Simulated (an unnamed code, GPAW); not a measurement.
# Screening of a field by 2H-VOSe under W2COS MXene, AA'

Wanted: the out-of-plane polarisability of 2H-VOSe under W2COS MXene, AA'.

Program: GPAW 26.7.0 and the unnamed code. Level of theory: unnamed-code plane waves; layer without images along its normal, relaxation of atoms and in-plane cell, with D3(BJ) dispersion, in the first sound run; inputs show where later runs differ. Results are calculated unless marked as measured.

This is a report of a sequence of runs, with most program output left out.

## (1) Starting point

The cell holds 8 atoms: 1 Se, 1 V, 2 O, 1 S, 2 W and 1 C. Cell: a = 3.099 Å, b = 3.099 Å, c = 27.205 Å, α = 90.0°, β = 90.0°, γ = 120.0°. Regions: layer 1: 2H-VOSe, 3 atoms (1 Se, 1 V and 1 O); layer 2: W2COS MXene, 5 atoms (1 S, 2 W, 1 C and 1 O). Vacuum lies along c.

## (2) Relaxing the atoms

Forces are removed first; all later runs use this geometry.

The input, input.yaml:

```yaml
crystal:
  lattice:
    - [3.099061, 0.0, 0.0]
    - [-1.5495305, 2.6838655539, 0.0]
    - [0.0, 0.0, 27.2050530488]
  atoms:
    - { symbol: Se, position: [0.3333333333, 0.6666666667, 0.2940630178] }
    - { symbol: V, position: [0.0, 0.0, 0.3637792385], spin: 1.0 }
    - { symbol: O, position: [0.3333333333, 0.6666666667, 0.4020508538] }
    - { symbol: S, position: [0.0, 0.0, 0.5104865917] }
    - { symbol: W, position: [0.6666666667, 0.3333333333, 0.5745129223] }
    - { symbol: C, position: [0.3333333333, 0.6666666667, 0.6198428369] }
    - { symbol: W, position: [0.0, 0.0, 0.6651727513] }
    - { symbol: O, position: [0.6666666667, 0.3333333333, 0.7059369822] }
  periodic: [true, true, false]
magnetization:
  spin_polarized: true
kpoints:
  mp_grid: { grid: [12, 12, 1] }
hamiltonian:
  xc: pbe
  dispersion: d3bj
scf:
  occupations: { method: fermi_dirac, width: 0.05 }
relax:
  f_tol: 0.01
  max_steps: 90
  cell: {}
```

Started as:

```console
> dft run input.yaml --threads 4 --pin off --max-ram 8192MiB --backend cpu --events-out ev --progress --plain --runs-dir out
```

The job ended after 3.2 min (4 threads of Arm Neoverse V2, shared host; peak memory 1.2 GiB; 12 min of CPU time).

Step by step:

| step | energy less that of the first step (eV) | largest force component (eV/Å) | volume (Å³) |
| --- | --- | --- | --- |
| 1 | 0.0000 | 2.0520 | 384.35 |
| 2 | -0.5091 | 1.1561 | 381.02 |
| 3 | -0.5720 | 1.1206 | 385.59 |
| 4 | -0.6225 | 0.3002 | 385.31 |
| 5 | -0.6300 | 0.0541 | 386.45 |
| 6 | -0.6305 | 0.0421 | 386.08 |
| 7 | -0.6306 | 0.0198 | 386.01 |
| 8 | -0.6306 | 0.0052 | 386.05 |
| 9* | -0.6317 | 0.0051 | 386.05 |

Relaxation steps marked * repeat the geometry before them on a plane-wave basis chosen anew for their cell, so energy and pressure can jump there.

The run keeps the 6 symmetry operations that it works with, so distortions that break them were not tested.

| cell as run | before | after | change |
| --- | --- | --- | --- |
| a (Å) | 3.099 | 3.106 | +0.2 % |
| b (Å) | 3.099 | 3.106 | +0.2 % |

The atoms that moved most (Å, along periodic axes as changes of fractional coordinates times the final cell, across vacuum about the mean position):

| atom | dx | dy | dz | length |
| --- | --- | --- | --- | --- |
| Se1 | 0.000 | 0.000 | 0.512 | 0.512 |
| V2 | 0.000 | 0.000 | 0.372 | 0.372 |
| W7 | 0.000 | 0.000 | -0.366 | 0.366 |
| O8 | 0.000 | 0.000 | -0.335 | 0.335 |
| O3 | 0.000 | 0.000 | 0.222 | 0.222 |
| C6 | 0.000 | 0.000 | -0.222 | 0.222 |
| W5 | 0.000 | 0.000 | -0.128 | 0.128 |
| S4 | 0.000 | 0.000 | -0.055 | 0.055 |

Numbers from this step:

| Quantity | Value |
| --- | --- |
| free energy | -31443.1420 eV |
| smearing term TS | 0.02556 eV |
| magnetization | 0.6083 μB |
| absolute magnetization | 0.7448 μB |
| site moments | -0.04592, 0.4366, 0.04038, -5.11e-6, 6.60e-4, -4.36e-4, 5.05e-4, -3.83e-4 μB |
| symmetry operations | 6 |

Site moment by atom:

| atom | site moment (μB) |
| --- | --- |
| Se1 | -0.046 |
| V2 | 0.437 |
| O3 | 0.040 |
| S4 | 0.000 |
| W5 | 0.001 |
| C6 | 0.000 |
| W7 | 0.001 |
| O8 | 0.000 |

The relaxation lowered the energy of the cell by 0.632 eV.

## (3) The slab's potential

The work function is the vacuum plateau of the electrostatic potential less the Fermi level; a dipole layer lets the two faces have plateaus of their own.

This step: GPAW, PAW setups; slab in vacuum (GPAW 26.7.0).

The cell differs from the one that the last finished run ended in (c 46.210 → 26.358 Å).

The input, run.py:

```python
import json
import numpy as np
from ase import Atoms
from gpaw import GPAW, PW

slab = Atoms(
    ['Se', 'V', 'O', 'S', 'W', 'C', 'W', 'O'],
    positions=[
        [0.00000, 1.79319, 8.00000],
        [0.00000, -0.00000, 9.75733],
        [0.00000, 1.79319, 10.64849],
        [0.00000, -0.00000, 13.32062],
        [1.55295, 0.89660, 14.98999],
        [0.00000, 1.79319, 16.12883],
        [0.00000, -0.00000, 17.21885],
        [1.55295, 0.89660, 18.35811]],
    cell=[[3.1059, 0.0, 0.0], [-1.55295, 2.68979, -0.0], [0.0, 0.0, 26.3581]],
    pbc=[True, True, False],
    magmoms=[0.0, 1.0, 0.0, 0.0, 0.0, 0.0, 0.0, 0.0])

slab.calc = GPAW(mode=PW(500), xc='PBE', kpts={'size': (12, 12, 1), 'gamma': True},
                 occupations={'name': 'fermi-dirac', 'width': 0.05}, nbands='160%',
                 convergence={'density': 1e-05}, maxiter=200,
                 poissonsolver={'dipolelayer': 'xy'},
                 symmetry={'tolerance': 1e-3}, txt='slab.txt')
result = {}
energy = slab.get_potential_energy()
fermi = slab.calc.get_fermi_level()
v = slab.calc.get_electrostatic_potential().mean((0, 1)) - fermi
n = slab.calc.get_pseudo_density().mean((0, 1))
L = slab.cell[2, 2]
z = np.arange(len(v)) * L / len(v)
low, high = slab.positions[:, 2].min(), slab.positions[:, 2].max()
below, above = np.interp([low - 5.8, high + 5.8], z, v)
slopes = [np.interp(x, z, np.gradient(v, z)) for x in (low - 5.8, high + 5.8)]
eps = np.array([[slab.calc.get_eigenvalues(k, s) for k in range(len(slab.calc.get_ibz_k_points()))]
                for s in range(slab.calc.get_number_of_spins())]) - fermi
top, bottom = eps[eps < 0].max(), eps[eps > 0].min()
dipole = slab.get_dipole_moment()[2]
print(f'energy {energy:.4f} eV, Fermi level {fermi:.4f} eV, dipole {dipole:.5f} e A')
print(f'potential 5.8 A off the faces, from the Fermi level: lower {below:.4f} eV, upper {above:.4f} eV')
print(f'slope of the potential there: lower {slopes[0]:.5f}, upper {slopes[1]:.5f} eV/A')
print(f'nearest levels on the mesh: {top:.4f} and {bottom:.4f} eV')
print('magnetic moment', round(slab.get_magnetic_moment(), 3))
result.update(energy=energy, fermi=fermi, dipole=dipole, below=below, above=above, slopes=slopes, edges=[top, bottom],
              z=z.tolist(), v=v.tolist(), n=n.tolist(), positions=slab.positions.tolist(),
              forces=slab.get_forces(apply_constraint=False).tolist(), moments=slab.get_magnetic_moments().tolist())
json.dump(result, open('result.json', 'w'))
```

Started as:

```console
> OMP_NUM_THREADS=1 OPENBLAS_NUM_THREADS=1 python run.py
```

Numbers from this step:

```yaml
dipole_along_the_normal: -0.03970 e·Å
levels_nearest_the_fermi_level_on_the_mesh: -0.01065, 0.01179 eV from the Fermi level
upper_work_function: 5.744 eV
lower_work_function: 4.888 eV
site_moments: -0.03906, 0.5418, 0.02664, -1.79e-4, 0.001063, -2.55e-4, 6.47e-4, -3.13e-4 μB
sum_of_the_site_moments: 0.5304 μB
```

The electrostatic potential energy of an electron (without an applied field's), less the Fermi level, planar mean oscillates, so the rows of the table below give means over windows of 1 Å about each position, cut where the curve ends. Its maxima inside the range that stand out by 2 % of the span (Å: eV): 8.8: -3.94, 10.3: -10.9, 11.8: 4.51, 14.0: -6.30, 15.7: -12.3, 16.5: -13.2, 18.0: -10.4. Its minima: 8.0: -24.1, 9.8: -16.1, 10.5: -12.3, 13.4: -20.4, 15.0: -26.3, 16.1: -15.4, 17.2: -26.7, 18.3: -11.9.

Table of electrostatic potential energy of an electron (without an applied field's), less the Fermi level, planar mean by z; means over each step:

| z (Å) | electrostatic potential energy of an electron (without an applied field's), less the Fermi level, planar mean (eV) |
| --- | --- |
| 0 | 5.05 |
| 1 | 4.89 |
| 2 | 4.89 |
| 3 | 4.89 |
| 4 | 4.89 |
| 5 | 4.87 |
| 6 | 4.66 |
| 7 | 0.511 |
| 8 | -17.4 |
| 9 | -6.78 |
| 10 | -13.5 |
| 11 | -3.39 |
| 12 | 3.69 |
| 13 | -11.0 |
| 14 | -9.87 |
| 15 | -21.9 |
| 16 | -13.9 |
| 17 | -21.5 |
| 18 | -12.8 |
| 19 | 1.59 |
| 20 | 5.63 |
| 21 | 5.74 |
| 22 | 5.74 |
| 23 | 5.74 |
| 24 | 5.74 |
| 25 | 5.74 |
| 26 | 5.68 |

The pseudo valence density, planar mean oscillates, so the rows of the table below give means over windows of 1 Å about each position, cut where the curve ends. Its maxima inside the range that stand out by 2 % of the span (Å: e/Å³): 7.5: 0.416, 8.5: 0.490, 9.8: 1.83, 13.7: 0.522, 15.1: 1.57, 17.1: 1.56, 18.3: 0.911. Its minima: 7.9: 0.249, 9.0: 0.376, 11.9: 0.0527, 14.1: 0.475, 16.0: 0.679, 17.9: 0.726.

Pseudo valence density, planar mean against z; means over each step:

z (Å), pseudo valence density, planar mean (e/Å³) and a bar:
```
        4       0.00 
        5       0.00 
        6       0.01 
        7       0.18 ####
        8       0.37 ########
        9       0.55 #############
       10       1.32 ##############################
       11       0.54 ############
       12       0.09 ##
       13       0.38 #########
       14       0.52 ############
       15       1.22 ############################
       16       0.71 ################
       17       1.20 ###########################
       18       0.86 ###################
       19       0.30 #######
       20       0.01 
       21       0.00 
       22       0.00
```

Site moment by atom:

| atom | site moment (μB) |
| --- | --- |
| Se1 | -0.039 |
| V2 | 0.542 |
| O3 | 0.027 |
| S4 | 0.000 |
| W5 | 0.001 |
| C6 | 0.000 |
| W7 | 0.001 |
| O8 | 0.000 |

Force by atom:

| atom | x (eV/Å) | y (eV/Å) | z (eV/Å) | size |
| --- | --- | --- | --- | --- |
| Se1 | 0.000 | 0.000 | -0.191 | 0.191 |
| V2 | 0.000 | 0.000 | -0.183 | 0.183 |
| O3 | 0.000 | 0.000 | 0.192 | 0.192 |
| S4 | 0.000 | 0.000 | -0.042 | 0.042 |
| W5 | 0.000 | 0.000 | 0.007 | 0.007 |
| C6 | 0.000 | 0.000 | 0.031 | 0.031 |
| W7 | 0.000 | 0.000 | 0.143 | 0.143 |
| O8 | 0.000 | 0.000 | 0.087 | 0.087 |

The potential is flat to 6.6e-4 eV/Å where it is read, so the vacuum is wide enough. The geometry is the other program's minimum (found with a dispersion term); here the largest force on a free atom is 0.19 eV/Å.

## (4) Field on

A uniform field along the normal polarises the slab; the atoms stay fixed, so this is the electronic response alone.

run.py, as its differences from that of step 3:

```diff
@@ -4,2 +4,3 @@
 from gpaw import GPAW, PW
+from gpaw.external import ConstantElectricField
 
@@ -24,2 +25,3 @@
                  poissonsolver={'dipolelayer': 'xy'},
+                 external=ConstantElectricField(-0.2, [0, 0, 1]),
                  symmetry={'tolerance': 1e-3}, txt='slab.txt')
```

This step gave:

```yaml
dipole_along_the_normal: -0.1501 e·Å
levels_nearest_the_fermi_level_on_the_mesh: -5.79e-4, 0.02143 eV from the Fermi level
site_moments: -0.04011, 0.5529, 0.02698, -2.75e-4, 7.09e-4, -2.87e-4, 1.78e-4, -3.78e-4 μB
sum_of_the_site_moments: 0.5397 μB
potential_below_the_slab_the_applied_field_s_own_ramp_left_out: 3.618 eV from the Fermi level
potential_above_the_slab_the_applied_field_s_own_ramp_left_out: 6.870 eV from the Fermi level
```

The electrostatic potential energy of an electron (without an applied field's), less the Fermi level, planar mean oscillates, so the rows of the table below give means over windows of 1 Å about each position, cut where the curve ends. Its maxima inside the range that stand out by 2 % of the span (Å: eV): 8.8: -4.80, 10.4: -11.5, 11.8: 4.22, 14.0: -6.14, 15.7: -11.8, 16.5: -12.6, 18.0: -9.47, 25.0: 6.87. Its minima: 8.0: -25.1, 9.8: -16.8, 10.5: -12.8, 13.4: -20.4, 15.0: -26.0, 16.1: -14.8, 17.2: -25.9, 18.3: -10.9.

The electrostatic potential energy of an electron (without an applied field's), less the Fermi level, planar mean by z; means over each step:

| z (Å) | electrostatic potential energy of an electron (without an applied field's), less the Fermi level, planar mean (eV) |
| --- | --- |
| 0 | 4.23 |
| 1 | 3.62 |
| 2 | 3.62 |
| 3 | 3.62 |
| 4 | 3.62 |
| 5 | 3.61 |
| 6 | 3.41 |
| 7 | -0.678 |
| 8 | -18.4 |
| 9 | -7.62 |
| 10 | -14.1 |
| 11 | -3.83 |
| 12 | 3.44 |
| 13 | -11.0 |
| 14 | -9.72 |
| 15 | -21.5 |
| 16 | -13.4 |
| 17 | -20.7 |
| 18 | -11.9 |
| 19 | 2.67 |
| 20 | 6.75 |
| 21 | 6.86 |
| 22 | 6.87 |
| 23 | 6.87 |
| 24 | 6.87 |
| 25 | 6.87 |
| 26 | 6.64 |

Site moment by atom:

| atom | site moment (μB) |
| --- | --- |
| Se1 | -0.040 |
| V2 | 0.553 |
| O3 | 0.027 |
| S4 | 0.000 |
| W5 | 0.001 |
| C6 | 0.000 |
| W7 | 0.000 |
| O8 | 0.000 |

Force by atom:

| atom | x (eV/Å) | y (eV/Å) | z (eV/Å) | size |
| --- | --- | --- | --- | --- |
| Se1 | 0.000 | 0.000 | -0.203 | 0.203 |
| V2 | 0.000 | 0.000 | -0.177 | 0.177 |
| O3 | 0.000 | 0.000 | 0.200 | 0.200 |
| S4 | 0.000 | 0.000 | -0.044 | 0.044 |
| W5 | 0.000 | 0.000 | 0.021 | 0.021 |
| C6 | 0.000 | 0.000 | 0.039 | 0.039 |
| W7 | 0.000 | 0.000 | 0.066 | 0.066 |
| O8 | 0.000 | 0.000 | 0.146 | 0.146 |

The dipole is now -0.150 e Å, against -0.040 in the run without a field.

## (5) Field on

run.py, as its differences from that of step 4:

```diff
@@ -25,3 +25,3 @@
                  poissonsolver={'dipolelayer': 'xy'},
-                 external=ConstantElectricField(-0.2, [0, 0, 1]),
+                 external=ConstantElectricField(-0.1, [0, 0, 1]),
                  symmetry={'tolerance': 1e-3}, txt='slab.txt')
```

Numbers from this step:

```
dipole along the normal                                         : -0.09479 e·Å
levels nearest the Fermi level on the mesh                      : -0.007730, 0.005235 eV from the Fermi level
site moments                                                    : -0.03956, 0.5474, 0.02678, -2.24e-4, 8.92e-4, -2.70e-4, 4.23e-4, -3.46e-4 μB
sum of the site moments                                         : 0.5351 μB
potential below the slab, the applied field's own ramp left out : 4.252 eV from the Fermi level
potential above the slab, the applied field's own ramp left out : 6.306 eV from the Fermi level
```

The electrostatic potential energy of an electron (without an applied field's), less the Fermi level, planar mean oscillates, so the rows of the table below give means over windows of 1 Å about each position, cut where the curve ends. Its maxima inside the range that stand out by 2 % of the span (Å: eV): 8.8: -4.37, 10.4: -11.2, 11.8: 4.37, 14.0: -6.22, 15.7: -12.1, 16.5: -12.9, 18.0: -9.93, 25.0: 6.31. Its minima: 8.0: -24.6, 9.8: -16.5, 10.5: -12.6, 13.4: -20.4, 15.0: -26.2, 16.1: -15.1, 17.2: -26.3, 18.3: -11.4.

Table of electrostatic potential energy of an electron (without an applied field's), less the Fermi level, planar mean by z; means over each step:

| z (Å) | electrostatic potential energy of an electron (without an applied field's), less the Fermi level, planar mean (eV) |
| --- | --- |
| 0 | 4.64 |
| 1 | 4.25 |
| 2 | 4.25 |
| 3 | 4.25 |
| 4 | 4.25 |
| 5 | 4.24 |
| 6 | 4.03 |
| 7 | -0.0834 |
| 8 | -17.9 |
| 9 | -7.20 |
| 10 | -13.8 |
| 11 | -3.61 |
| 12 | 3.56 |
| 13 | -11.0 |
| 14 | -9.80 |
| 15 | -21.7 |
| 16 | -13.6 |
| 17 | -21.1 |
| 18 | -12.4 |
| 19 | 2.13 |
| 20 | 6.19 |
| 21 | 6.30 |
| 22 | 6.31 |
| 23 | 6.31 |
| 24 | 6.31 |
| 25 | 6.31 |
| 26 | 6.16 |

Force by atom:

| atom | x (eV/Å) | y (eV/Å) | z (eV/Å) | size |
| --- | --- | --- | --- | --- |
| Se1 | 0.000 | 0.000 | -0.197 | 0.197 |
| V2 | 0.000 | 0.000 | -0.180 | 0.180 |
| O3 | 0.000 | 0.000 | 0.196 | 0.196 |
| S4 | 0.000 | 0.000 | -0.043 | 0.043 |
| W5 | 0.000 | 0.000 | 0.013 | 0.013 |
| C6 | 0.000 | 0.000 | 0.035 | 0.035 |
| W7 | 0.000 | 0.000 | 0.105 | 0.105 |
| O8 | 0.000 | 0.000 | 0.117 | 0.117 |

The dipole is now -0.0948 e Å, against -0.040 in the run without a field.

## (6) Field on

run.py, as its differences from that of step 5:

```diff
@@ -25,3 +25,3 @@
                  poissonsolver={'dipolelayer': 'xy'},
-                 external=ConstantElectricField(-0.1, [0, 0, 1]),
+                 external=ConstantElectricField(-0.05, [0, 0, 1]),
                  symmetry={'tolerance': 1e-3}, txt='slab.txt')
```

## (7) In a field

run.py, as its differences from that of step 6:

```diff
@@ -25,3 +25,3 @@
                  poissonsolver={'dipolelayer': 'xy'},
-                 external=ConstantElectricField(-0.05, [0, 0, 1]),
+                 external=ConstantElectricField(0.05, [0, 0, 1]),
                  symmetry={'tolerance': 1e-3}, txt='slab.txt')
```

The electrostatic potential energy of an electron (without an applied field's), less the Fermi level, planar mean oscillates, so the rows of the table below give means over windows of 1 Å about each position, cut where the curve ends. Its maxima inside the range that stand out by 2 % of the span (Å: eV): 8.8: -3.73, 10.3: -10.8, 11.8: 4.58, 14.0: -6.34, 15.7: -12.4, 16.5: -13.4, 18.0: -10.6. Its minima: 8.0: -23.8, 9.8: -15.9, 10.5: -12.2, 13.4: -20.4, 15.0: -26.4, 16.1: -15.6, 17.2: -26.9, 18.3: -12.1.

Table of electrostatic potential energy of an electron (without an applied field's), less the Fermi level, planar mean by z; means over each step:

| z (Å) | electrostatic potential energy of an electron (without an applied field's), less the Fermi level, planar mean (eV) |
| --- | --- |
| 0 | 5.26 |
| 1 | 5.21 |
| 2 | 5.21 |
| 3 | 5.21 |
| 4 | 5.21 |
| 5 | 5.19 |
| 6 | 4.98 |
| 7 | 0.809 |
| 8 | -17.1 |
| 9 | -6.58 |
| 10 | -13.3 |
| 11 | -3.28 |
| 12 | 3.75 |
| 13 | -11.0 |
| 14 | -9.91 |
| 15 | -22.0 |
| 16 | -14.1 |
| 17 | -21.7 |
| 18 | -13.1 |
| 19 | 1.32 |
| 20 | 5.35 |
| 21 | 5.46 |
| 22 | 5.46 |
| 23 | 5.46 |
| 24 | 5.46 |
| 25 | 5.46 |
| 26 | 5.44 |

## (8) In a field

run.py, as its differences from that of step 7:

```diff
@@ -25,3 +25,3 @@
                  poissonsolver={'dipolelayer': 'xy'},
-                 external=ConstantElectricField(0.05, [0, 0, 1]),
+                 external=ConstantElectricField(0.1, [0, 0, 1]),
                  symmetry={'tolerance': 1e-3}, txt='slab.txt')
```

The dipole is now 0.0159 e Å, against -0.040 in the run without a field.

## (9) Field on

run.py, as its differences from that of step 8:

```diff
@@ -25,3 +25,3 @@
                  poissonsolver={'dipolelayer': 'xy'},
-                 external=ConstantElectricField(0.1, [0, 0, 1]),
+                 external=ConstantElectricField(0.2, [0, 0, 1]),
                  symmetry={'tolerance': 1e-3}, txt='slab.txt')
```

[end of part 1 of 2]

[Logs are printed without paths, hosts, clocks, repeated set-up lines and the standing remarks that a program may print on its own settings, such as how far it seeks lower states.]

[Hosts, paths, dates, database ids (printed as entryN), source tags and the programs' standing remarks are cut or masked in the printed files.]
